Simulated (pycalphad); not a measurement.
**Effect of Mn content in Al-Mn-Mg**

CALPHAD calculation (pycalphad, COST 507 light-alloy database (1999)), 1 atm. The data set is of 1999 and partly superseded. Amounts are mole fractions of atoms.

Task: One of these alloys has its liquidus at 1196 K, its solidus at 897 K, and holds AL6MN 0.91, FCC_A1 0.09 at 550 K. Which?
A) Al-8.64Mn-0.23Mg (at.%)
B) Al-4.32Mn-0.23Mg (at.%)
C) Al-25.92Mn-0.23Mg (at.%)
D) Al-12.96Mn-0.23Mg (at.%)

Result: D, Al-12.96Mn-0.23Mg (at.%). The others: Al-4.32Mn-0.23Mg (at.%), liquidus 1061, solidus 927; Al-8.64Mn-0.23Mg (at.%), liquidus 1149, solidus 923; Al-25.92Mn-0.23Mg (at.%), liquidus 1318, solidus 722

Database names, with the compositions (at.%) that they take in these runs: AL6MN: Al 86 Mn 14. FCC_A1 is fcc.
